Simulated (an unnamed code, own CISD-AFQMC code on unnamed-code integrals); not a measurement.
CH2Si, SMILES `C=[Si]` (excited triplet) (charge 0, multiplicity 3). This triplet is an excited state, 1.71 eV above the relaxed singlet at the level composite: frozen-core CCSD(T) with HF/cc-pV5Z and the correlation energy extrapolated as X^-3 from cc-pVQZ and cc-pV5Z, plus CCSDT(Q) minus CCSD(T) in cc-pVTZ // B3LYP-D3(BJ)/def2-TZVP (unnamed code).

Cartesian coordinates (Å):
```xyz
4

C     -0.1660     0.0004    -0.0562
Si     1.7052    -0.0150    -0.0497
H     -0.7667     0.9102    -0.0738
H     -0.7817    -0.8993    -0.0428
```
Charge 0, spin multiplicity 3.

Frozen-core energies in cc-pVTZ from the unnamed code at a geometry from B3LYP-D3(BJ)/def2-TZVP; the HF reference has <S^2> = 2.04 and the T1 diagnostic is 0.020.

```csv
level,energy (Ha),difference from CCSDT(Q) (mHa)
HF,-327.88075,262.98
MP2,-328.09857,45.16
CCSD,-328.13234,11.39
CCSD(T),-328.14204,1.69
CCSDT,-328.14328,0.45
"phaseless AFQMC, CISD trial (own CISD-AFQMC code on the unnamed code integrals; ±0.25 mHa)",-328.14302,0.71
CCSDT(Q),-328.14373,0.00
```
